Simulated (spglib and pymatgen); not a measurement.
Ce₅CuSn₃: hexagonal, a = 9.4774 Å, b = 9.4774 Å, c = 6.4492 Å, α = 90.00°, β = 90.00°, γ = 120.00°.

Question: Give the spacings of the planes (-1 0 2) and (2 -2 1) and the angle between them.

Answer: d(-1 0 2) = 3.001 Å, d(2 -2 1) = 3.462 Å, angle between normals 69.8°; both lie in the zone [452].

Question: Compute d for (3 1 -1) and (111) and their interplanar angle.

Answer: d(3 1 -1) = 2.147 Å, d(111) = 3.819 Å, angle between normals 57.8°; both lie in the zone [1 -2 1].

Question: Compute d for (-1 2 1) and (1 0 -1) and their interplanar angle.

Answer: d(-1 2 1) = 3.819 Å, d(1 0 -1) = 5.071 Å, angle between normals 117.7°; both lie in the zone [-1 0 -1].

The structure is the DFT-relaxed one (GGA, GGA+U or r2SCAN) of Materials Project entry mp-1190264. Worked out with spglib and pymatgen to 0.01 Å.
